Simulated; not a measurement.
# K3AuS (built on the sites of a database entry of K3AuO): from the cell to its phonons, part 2 of 2

How does K3AuS (built on the sites of a database entry of K3AuO) vibrate, and is this structure a minimum?

DFT PBEsol, scalar-relativistic, plane waves, PAW.

So far. Step 4 (Relaxing to small forces for the phonons): The forces vanish by symmetry and the pressure is 0.009 GPa, within the tolerances set. The cell now holds 41.33 Å³/atom. Step 5 (Modes at Γ): Before it was imposed, the acoustic sum rule was missed by 2.8e-4 eV/Å² and the charge sum rule by 8.9e-4 e. Small misses are needed for a sound result but don't prove that mesh and cutoff are converged. The relaxed cell has a = 5.912 Å (conventional setting).

The structure was built from a prototype and need not be the compound's stable phase.

## Step 6: The dispersion

Stability and thermal properties need the whole zone. Linear response on a 2×2×2 q mesh gives force constants as far as a supercell of that size would, and the tensors from the zone-centre run are typed in so that the long-range dipole term is interpolated apart.

The input, input.yaml:

```yaml
crystal:
  lattice:
    - [5.9119141002, 0.0, 0.0]
    - [0.0, 5.9119141002, 0.0]
    - [0.0, 0.0, 5.9119141002]
  atoms:
    - { symbol: K, position: [0.5, 0.5, 0.0] }
    - { symbol: K, position: [0.0, 0.5, 0.5] }
    - { symbol: K, position: [0.5, 0.0, 0.5] }
    - { symbol: Au, position: [0.0, 0.0, 0.0] }
    - { symbol: S, position: [0.5, 0.5, 0.5] }
kpoints:
  mp_grid: { grid: [4, 4, 4] }
hamiltonian:
  xc: pbesol
scf:
  occupations: { method: fixed }
output:
  eigenvalues: true
phonons:
  method: dfpt
  qmesh: [2, 2, 2]
  temperatures: { t_max: 1000, t_step: 50 }
  qpath:
    path:
      - [[0.0, 0.0, 0.0], [0.0, 0.5, 0.0], [0.5, 0.5, 0.0], [0.0, 0.0, 0.0], [0.5, 0.5, 0.5], [0.0, 0.5, 0.0]]
      - [[0.5, 0.5, 0.5], [0.5, 0.5, 0.0]]
    npoints: 10
  non_analytic_term:
    high_frequency_dielectric_tensor: [[3.47, 0.0, 0.0], [0.0, 3.47, 0.0], [0.0, 0.0, 3.47]]
    born_effective_charges:
      - { species: K, tensor: [[1.1104, 0.0, 0.0], [0.0, 1.1104, 0.0], [0.0, 0.0, 1.1676]] }
      - { species: K, tensor: [[1.1676, 0.0, 0.0], [0.0, 1.1104, 0.0], [0.0, 0.0, 1.1104]] }
      - { species: K, tensor: [[1.1104, 0.0, 0.0], [0.0, 1.1676, 0.0], [0.0, 0.0, 1.1104]] }
      - { species: Au, tensor: [[-1.232, 0.0, 0.0], [0.0, -1.232, 0.0], [0.0, 0.0, -1.232]] }
      - { species: S, tensor: [[-2.1565, 0.0, 0.0], [0.0, -2.1565, 0.0], [0.0, 0.0, -2.1565]] }
    source: "zone-centre run at this cell"
```

On the command line:

```
dft run input.yaml --threads 8 --pin off --max-ram 14336MiB --backend cpu --events-out ev --progress --plain --runs-dir out
```

Numbers of over 12 decimals in the logs are rounded to 6 here.

What it wrote:

```text
[...]
Crystal: 5 atoms, lattice volume = 206.626 Å³
Basis set: ecut = 420 eV, 3959 PW (Γ), exchange–correlation on 80×80×80 points (8 copies of the dense FFT grid, shifted against one another)
Bands: 32, of which v1, the nominal top of the filled ones, is band 26 counted from 1 (25 counted from 0)
Symmetry: 48 space group operations
k-points: 10 of 64
[...]
SCF iter   1: F=—  HF=-18442.796872 eV  |F-HF|=—  |Δ(HF+E_count)|=         —  Δρ=2.04e-3  dr2=1.19e-2  ethr=1.77e-3  ⟨swp⟩=5.1  Hψ=1084  notcnv=0  defer=31
[...]
SCF iter  10: F=-18442.797227 eV  HF=-18442.797227 eV  |F-HF|=3.64e-12  |Δ(HF+E_count)|=  7.28e-12  Δρ=1.61e-8  dr2=4.44e-13  ethr=1.00e-12  ⟨swp⟩=12.0  Hψ=1866  notcnv=0
SCF 1 converged in 10 iterations: F = -18442.797227 eV  dr2 = 4.44e-13
[...]
NSCF: frozen V_eff on 10 k-points
[...]
DFPT response loops at q = (0, 0, 0) (fractional): preconditioner auto → none (the input reference at scf.mixing.eps_inf says where Resta's filter doesn't serve); β = 0.50; Broyden in place of MSR1
[...]
SCF converged after 10 iterations
Free energy (F): -18442.797227 eV
[...]
Internal energy: -18442.797227 eV  (E = F + TS)
E sigma→0 (E₀):  -18442.797227 eV
Fermi energy:    2.470841 eV
[...]
--- Band table (eV; the first three rows and the last of 10) ---
  k-point 0: bands = [... 22 lower, 0.8773, 2.4708, 2.4708, 2.4708, 6.6722, 6.6722, 6.6722, 6.7983, ... 2 higher]
  k-point 1: bands = [... 22 lower, 0.9363, 2.2063, 2.4534, 2.4534, 4.9440, 6.2972, 6.2972, 7.0950, ... 2 higher]
  k-point 2: bands = [... 22 lower, 1.0366, 2.0640, 2.4363, 2.4363, 4.1322, 6.0948, 6.0948, 7.6017, ... 2 higher]
  k-point 9: bands = [... 22 lower, 1.4602, 1.6883, 1.6883, 1.6883, 5.1873, 5.1873, 5.1873, 7.6499, ... 2 higher]
--- Phonons (Γ-DFPT): 4 representative perturbations + reference (Σ response iterations 13) ---
  ASR residual: 9.556e-5 → 0.000e0 eV/Å²; symmetrization residual: 5.169e-6 eV/Å²
  ASR residual per site (eV/Å²): 8.64e-6 8.64e-6 8.64e-6 4.76e-6 9.56e-5
[...]
--- Phonons (arbitrary-q DFPT): 4 irreducible q on the 2×2×2 mesh ---
  q = [0.0000, 0.0000, 0.0000] (star 1, of the zone-centre solve; hermiticity 2.33e-6, symmetrization 2.46e-12): -33.87 -33.87 -33.87 -21.29 -21.29 -21.29 -0.00 0.00 0.00 78.97 78.97 78.97 239.43 239.43 239.43
  q = [0.0000, 0.0000, -0.5000] (star 3, 9 solved perturbations in 216 linear systems a pass and spin channel, the states on 27 of 64 k-point pairs; hermiticity 2.74e-6, symmetrization 3.75e-7): -28.61 -28.61 -21.74 -21.74 15.61 21.87 29.87 29.87 70.27 76.45 76.45 186.92 212.86 239.59 239.59
[...]
sum rule: each row above includes the acoustic sum rule's correction from the zone centre's row sums; it moved no ω² by more than (0.90 cm⁻¹)²
  mesh force constants: q→R imaginary residual 3.43e-18; ASR residual 9.556e-5 → 0.000e0 eV/Å²; symmetrization residual 2.665e-15 eV/Å²
  interpolated dispersion: 63 rows × 15 modes
  density of states and harmonic sums: on the 12×12×12 q-mesh, interpolated from the force constants of a 2×2×2 supercell (with the dipole–dipole term of supplied tensors)
  largest difference from the sums on the solved wave vectors: F 1.19e-1 eV, S 1.43e-4 and C_V 3.67e-5 eV/K
  zero-point energy: 0.077102 eV/cell   skipped modes (ω ≤ 0): 434, of them read as no rigid motion or as one in doubt: 431 (5.154e0 modes/cell left out, lowest -53.27 cm⁻¹)   left out of the sums: 3.44e-1 of the cell's modes: C_V's classical limit lies that fraction below 3 k_B per atom; for a crystal, a wire or a layer, F and S can be off by more, and a phonons.interpolated_qmesh denser along its periods is the remedy for the sampling
```

The job ended after 1.8 min (8 threads of Arm Neoverse N1, shared host; peak memory 1.2 GiB).

This step gave:

* sum-rule residual before enforcement: 9.56e-5 eV/Å²
* lowest frequency on the path: -53.27 cm⁻¹
* highest frequency on the path or at a solved wavevector: 262.3 cm⁻¹
* lowest optical zone-centre mode: -33.87 cm⁻¹
* lowest mode on the q mesh (acoustic modes at Γ apart): -53.27 cm⁻¹

Frequencies (cm⁻¹) solved at each irreducible wavevector; negative means imaginary. Frequencies by wavevector, by row:

| q in reciprocal lattice units | star | mode 1 | mode 2 | mode 3 | mode 4 | mode 13 | mode 14 | mode 15 |
| --- | --- | --- | --- | --- | --- | --- | --- | --- |
| 0 0 0 | 1 | -33.9 | -33.9 | -33.9 | -21.3 | 239.4 | 239.4 | 239.4 |
| 0 0 -0.5 | 3 | -28.6 | -28.6 | -21.7 | -21.7 | 212.9 | 239.6 | 239.6 |
| 0 -0.5 -0.5 | 3 | -52.8 | -35.6 | -35.6 | -11.9 | 199.9 | 200.5 | 239.7 |
| -0.5 -0.5 -0.5 | 1 | -53.3 | -53.3 | -53.3 | -29.8 | 201.9 | 201.9 | 206.9 |

Interpolated from a 2×2×2 q mesh, with the LO-TO term (at Γ the limit along the path; where Γ stands inside the path, tables give the limit on arrival). The phonon branches at the labelled points (cm⁻¹):

| point | branch 1 | branch 2 | branch 3 | branch 4 | branch 12 | branch 13 | branch 14 | branch 15 |
| --- | --- | --- | --- | --- | --- | --- | --- | --- |
| Γ | -34 | -34 | -21 | -21 | 100 | 239 | 239 | 262 |
| halfway | -32 | -32 | -19 | -19 | 132 | 240 | 240 | 248 |
| X | -29 | -29 | -22 | -22 | 187 | 213 | 240 | 240 |
| halfway | -46 | -28 | -26 | -23 | 184 | 206 | 233 | 240 |
| M | -53 | -36 | -36 | -12 | 200 | 200 | 200 | 240 |
| halfway | -42 | -29 | -28 | -17 | 134 | 225 | 240 | 246 |
| Γ | -34 | -34 | -21 | -21 | 100 | 239 | 239 | 262 |
| halfway | -41 | -38 | -38 | -21 | 135 | 226 | 226 | 246 |
| R | -53 | -53 | -53 | -30 | 202 | 202 | 202 | 207 |
| halfway | -47 | -43 | -36 | -26 | 183 | 203 | 226 | 237 |
| X | -29 | -29 | -22 | -22 | 187 | 213 | 240 | 240 |
| jump to R | -53 | -53 | -53 | -30 | 202 | 202 | 202 | 207 |
| halfway | -53 | -44 | -44 | -27 | 196 | 201 | 201 | 232 |
| M | -53 | -36 | -36 | -12 | 200 | 200 | 200 | 240 |

Tetrahedra on a 12×12×12 mesh, mean over bins of 5 cm-1. Interpolated from a 2×2×2 q mesh. Phonon density of states against wavenumber; read off at these points:

| wavenumber (cm⁻¹) | phonon density of states (1/cm⁻¹/cell) |
| --- | --- |
| -52 | 0.0475 |
| -38 | 0.103 |
| -32 | 0.169 |
| -22 | 0.164 |
| -8 | 0.0219 |
| 8 | 0.0182 |
| 22 | 0.0608 |
| 38 | 0.0441 |
| 42 | 0.0683 |
| 52 | 0.0523 |
| 68 | 0.0371 |
| 78 | 0.103 |
| 82 | 0.0697 |
| 98 | 0.0268 |
| 112 | 0.0218 |
| 128 | 0.0211 |
| 142 | 0.0223 |
| 158 | 0.0224 |
| 172 | 0.0203 |
| 188 | 0.0110 |
| 202 | 0.0353 |
| 218 | 0.0448 |
| 232 | 0.0675 |
| 238 | 0.151 |
| 248 | 0.0218 |
| 262 | 8.9e-4 |

The partial phonon density of states has structure finer than the step of the table below, so its rows give means over 10 cm⁻¹, whole bins alone (the curve runs from -62.6 to 277 cm⁻¹). Peaks (cm⁻¹: height): Au -24.1: 0.0996, 16.5: 0.0395; K -32.7: 0.105, 48.5: 0.0509, 74.2: 0.0751, 114.8: 0.0359, 144.7: 0.0270, 178.9: 0.0481, 238.7: 0.0687; S 87.0: 0.0319, 114.8: 0.0282, 144.7: 0.0143, 178.9: 0.0152, 206.7: 0.0486, 238.7: 0.0697.

Phonopy on the run's constants, 9x9x9 mesh, Gaussian sigma 2.4 cm-1. Interpolated from a 2×2×2 q mesh. Partial phonon density of states against wavenumber; means over each step; values in 1/cm⁻¹/cell:

| wavenumber (cm⁻¹) | Au | K | S |
| --- | --- | --- | --- |
| -50 | 9.0e-4 | 0.0602 | 2.5e-7 |
| -40 | 0.0149 | 0.0784 | 7.4e-5 |
| -30 | 0.0727 | 0.0832 | 4.4e-4 |
| -20 | 0.0768 | 0.0626 | 8.3e-4 |
| -10 | 0.0240 | 0.0317 | 4.1e-4 |
| 0 | 0.00716 | 0.00500 | 1.4e-4 |
| 10 | 0.0154 | 0.00888 | 4.4e-4 |
| 20 | 0.0312 | 0.0243 | 9.0e-4 |
| 30 | 0.0164 | 0.0232 | 8.3e-4 |
| 40 | 0.0160 | 0.0378 | 0.00115 |
| 50 | 0.0120 | 0.0435 | 7.3e-4 |
| 60 | 0.00689 | 0.0408 | 0.00109 |
| 70 | 0.00301 | 0.0538 | 0.00764 |
| 80 | 0.00132 | 0.0547 | 0.0148 |
| 90 | 6.3e-4 | 0.0335 | 0.0205 |
| 100 | 3.1e-5 | 0.00199 | 0.00108 |
| 110 | 1.2e-4 | 0.0165 | 0.0121 |
| 120 | 1.6e-4 | 0.0192 | 0.0141 |
| 130 | 5.7e-6 | 0.00438 | 0.00263 |
| 140 | 4.1e-5 | 0.0129 | 0.00674 |
| 150 | 6.1e-5 | 0.0235 | 0.0135 |
| 160 | 1.3e-5 | 0.0122 | 0.00497 |
| 170 | 4.0e-6 | 0.00885 | 0.00171 |
| 180 | 2.9e-5 | 0.0297 | 0.0105 |
| 190 | 3.7e-6 | 0.00463 | 0.00404 |
| 200 | 1.5e-5 | 0.00236 | 0.0149 |
| 210 | 3.8e-5 | 0.0109 | 0.0370 |
| 220 | 1.6e-5 | 0.0164 | 0.0270 |
| 230 | 1.8e-5 | 0.0298 | 0.0344 |
| 240 | 2.6e-5 | 0.0507 | 0.0521 |
| 250 | 1.9e-5 | 0.00894 | 0.0104 |
| 260 | 6.5e-6 | 0.00226 | 0.00285 |
| 270 | 0 | 2.2e-5 | 2.9e-5 |

Symmetry leaves 4 wavevectors to solve. The lowest mode among them, the acoustic zeros apart, lies at q = (-0.5, -0.5, -0.5) and is imaginary, 53.3i cm⁻¹, so the energy falls along it.

## Step 7: Isotope substitution, element K, natural mass 39.0983 amu

An isotope changes the mass and not the force constants, so no new electronic calculation is needed; the shifts show which modes move this element.

The same force constants with the mass of K changed from 39.098 to 40.962 u (phonopy, no LO-TO term). Both lists are sorted by frequency; levels can cross, so a row need not hold one and the same mode. Modes under 3 cm⁻¹ are left out. Isotope shifts, by row, the first 40 of 57 rows:

| q | rank | natural mass (cm⁻¹) | changed mass (cm⁻¹) |
| --- | --- | --- | --- |
| 0 0 0 | 1 | -33.87 | -33.41 |
| 0 0 0 | 2 | -33.87 | -33.41 |
| 0 0 0 | 3 | -33.87 | -33.41 |
| 0 0 0 | 4 | -21.29 | -20.8 |
| 0 0 0 | 5 | -21.29 | -20.8 |
| 0 0 0 | 6 | -21.29 | -20.8 |
| 0 0 0 | 10 | 78.97 | 77.95 |
| 0 0 0 | 11 | 78.97 | 77.95 |
| 0 0 0 | 12 | 78.97 | 77.95 |
| 0 0 0 | 13 | 239.4 | 236.7 |
| 0 0 0 | 14 | 239.4 | 236.7 |
| 0 0 0 | 15 | 239.4 | 236.7 |
| 0 0 -0.5 | 1 | -28.61 | -28.34 |
| 0 0 -0.5 | 2 | -28.61 | -28.34 |
| 0 0 -0.5 | 3 | -21.74 | -21.27 |
| 0 0 -0.5 | 4 | -21.74 | -21.27 |
| 0 0 -0.5 | 5 | 15.61 | 15.25 |
| 0 0 -0.5 | 6 | 21.87 | 21.86 |
| 0 0 -0.5 | 7 | 29.87 | 29.46 |
| 0 0 -0.5 | 8 | 29.87 | 29.46 |
| 0 0 -0.5 | 9 | 70.27 | 68.68 |
| 0 0 -0.5 | 10 | 76.45 | 75.44 |
| 0 0 -0.5 | 11 | 76.45 | 75.44 |
| 0 0 -0.5 | 12 | 186.9 | 182.6 |
| 0 0 -0.5 | 13 | 212.9 | 212.8 |
| 0 0 -0.5 | 14 | 239.6 | 236.9 |
| 0 0 -0.5 | 15 | 239.6 | 236.9 |
| 0 -0.5 -0.5 | 1 | -52.83 | -51.61 |
| 0 -0.5 -0.5 | 2 | -35.56 | -35.19 |
| 0 -0.5 -0.5 | 3 | -35.56 | -35.19 |
| 0 -0.5 -0.5 | 4 | -11.86 | -11.86 |
| 0 -0.5 -0.5 | 5 | 23.34 | 22.8 |
| 0 -0.5 -0.5 | 6 | 23.34 | 22.8 |
| 0 -0.5 -0.5 | 7 | 42.58 | 42.04 |
| 0 -0.5 -0.5 | 8 | 42.58 | 42.04 |
| 0 -0.5 -0.5 | 9 | 68.52 | 67.71 |
| 0 -0.5 -0.5 | 10 | 90.36 | 88.28 |
| 0 -0.5 -0.5 | 11 | 168.9 | 165.1 |
| 0 -0.5 -0.5 | 12 | 199.9 | 195.9 |
| 0 -0.5 -0.5 | 13 | 199.9 | 199.9 |

A mode of this element alone would shift by -2.30 %. The highest zone-centre frequency without the field goes from 239.4 to 236.7 cm⁻¹ (-1.2 %).

## Step 8: Another isotope, element S, natural mass 32.06 amu

The same for S, from 32.06 to 33.97 u.

The same force constants with the mass of S changed from 32.060 to 33.968 u (phonopy, no LO-TO term). Both lists are sorted by frequency; levels can cross, so a row need not hold one and the same mode. Modes under 3 cm⁻¹ are left out. Isotope shifts, by row, the first 40 of 57 rows:

| q | rank | natural mass (cm⁻¹) | changed mass (cm⁻¹) |
| --- | --- | --- | --- |
| 0 0 0 | 1 | -33.87 | -33.86 |
| 0 0 0 | 2 | -33.87 | -33.86 |
| 0 0 0 | 3 | -33.87 | -33.86 |
| 0 0 0 | 4 | -21.29 | -21.29 |
| 0 0 0 | 5 | -21.29 | -21.29 |
| 0 0 0 | 6 | -21.29 | -21.29 |
| 0 0 0 | 10 | 78.97 | 78.07 |
| 0 0 0 | 11 | 78.97 | 78.07 |
| 0 0 0 | 12 | 78.97 | 78.07 |
| 0 0 0 | 13 | 239.4 | 236.1 |
| 0 0 0 | 14 | 239.4 | 236.1 |
| 0 0 0 | 15 | 239.4 | 236.1 |
| 0 0 -0.5 | 1 | -28.61 | -28.61 |
| 0 0 -0.5 | 2 | -28.61 | -28.61 |
| 0 0 -0.5 | 3 | -21.74 | -21.7 |
| 0 0 -0.5 | 4 | -21.74 | -21.7 |
| 0 0 -0.5 | 5 | 15.61 | 15.61 |
| 0 0 -0.5 | 6 | 21.87 | 21.87 |
| 0 0 -0.5 | 7 | 29.87 | 29.87 |
| 0 0 -0.5 | 8 | 29.87 | 29.87 |
| 0 0 -0.5 | 9 | 70.27 | 70.23 |
| 0 0 -0.5 | 10 | 76.45 | 75.47 |
| 0 0 -0.5 | 11 | 76.45 | 75.47 |
| 0 0 -0.5 | 12 | 186.9 | 186.9 |
| 0 0 -0.5 | 13 | 212.9 | 206.9 |
| 0 0 -0.5 | 14 | 239.6 | 236.2 |
| 0 0 -0.5 | 15 | 239.6 | 236.2 |
| 0 -0.5 -0.5 | 1 | -52.83 | -52.83 |
| 0 -0.5 -0.5 | 2 | -35.56 | -35.56 |
| 0 -0.5 -0.5 | 3 | -35.56 | -35.56 |
| 0 -0.5 -0.5 | 4 | -11.86 | -11.86 |
| 0 -0.5 -0.5 | 5 | 23.34 | 23.34 |
| 0 -0.5 -0.5 | 6 | 23.34 | 23.34 |
| 0 -0.5 -0.5 | 7 | 42.58 | 42.58 |
| 0 -0.5 -0.5 | 8 | 42.58 | 42.58 |
| 0 -0.5 -0.5 | 9 | 68.52 | 67.53 |
| 0 -0.5 -0.5 | 10 | 90.36 | 90.36 |
| 0 -0.5 -0.5 | 11 | 168.9 | 168.9 |
| 0 -0.5 -0.5 | 12 | 199.9 | 194.2 |
| 0 -0.5 -0.5 | 13 | 199.9 | 194.2 |

A mode of this element alone would shift by -2.85 %. The highest zone-centre frequency without the field goes from 239.4 to 236.1 cm⁻¹ (-1.4 %).

## Step 9: What came out

- space group after relaxation (within 0.01 Å): Pm-3m
- volume per atom: 41.3 Å³
- gap on the k-mesh: 1.66 eV
- highest optical mode at the zone centre (no LO-TO term): 239 cm⁻¹
- top of the zone-centre spectrum with the field: 262 cm⁻¹
- lowest optical zone-centre mode: -33.9 cm⁻¹
- mean high-frequency dielectric constant: 3.47
- largest Born charge (third of the trace): -2.16 e
- lowest mode on the q mesh (acoustic modes at Γ apart): -53.3 cm⁻¹
- highest frequency on the path or at a solved wavevector: 262 cm⁻¹
- imaginary modes on the 2×2×2 q mesh: yes

**Reading.** Modes are clearly imaginary (beyond 10i cm⁻¹) at 4 of the 4 irreducible wavevectors, most at q = (-0.5, -0.5, -0.5) (53.3i cm⁻¹), so this structure is not a minimum of the energy. Without the field, the optical modes at Γ span -34 to 239 cm⁻¹ (negative means imaginary). With the macroscopic field of the longitudinal modes the top of the zone-centre spectrum lies at 262 cm⁻¹, against 239 cm⁻¹ without it. Among the real modes, the strongest infrared line is at 239 cm⁻¹. With the field response the log warns that the k mesh is coarse for the force constants too, so the frequencies may not be converged. Spin-orbit coupling is left out, which can matter for the heavy elements here. The starting cell was built on a prototype and not taken from a measurement, so the phase need not exist. These are harmonic frequencies at zero temperature: anharmonic shifts, linewidths and thermal expansion are left out.

[Logs are printed without paths, hosts, clocks, repeated set-up lines and the standing remarks that a program may print on its own settings, such as how far it seeks lower states.]

[Hosts, paths, dates, database ids (printed as entryN), source tags and the programs' standing remarks are cut or masked in the printed files.]
